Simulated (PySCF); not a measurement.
Gas-phase reaction: 4 Ga(CH3)3 + 2 CF = 4 GaH(CH3)2 + F2 + 2 C3H4 (propyne)

Method: PySCF energies plus ideal-gas RRHO corrections (1 bar). † marks an energy on the PBE0/def2-TZVP geometry and frequencies; other levels use their own. MP2 freezes the core. Open shells (unrestricted): CF (multiplicity 2); the rest are closed-shell singlets. Spin-orbit splitting is ignored; it lowers the true energy and changes the entropy of CF. B3LYP is the form with VWN-RPA correlation. Ga: all electrons, no relativistic terms. GaH(CH3)2: computed as isolated molecules; such fragments, hydroxides, amides, oligomers or adducts are transient or little studied in the gas. MP2 isn't extrapolated to the basis-set limit.

```csv
level,"ΔH°(298 K), kJ"
B3LYP/def2-TZVP†,80
BLYP/def2-TZVP†,44
MP2/def2-SVP†,73
PBE/def2-SVP,___
PBE0/def2-QZVP†,115
r2SCAN/def2-TZVP†,___
ωB97M-V/def2-TZVP†,___
```

What belongs in the gaps?


- PBE/def2-SVP, ΔH°(298 K), kJ: 62
- r2SCAN/def2-TZVP†, ΔH°(298 K), kJ: 114
- ωB97M-V/def2-TZVP†, ΔH°(298 K), kJ: 113
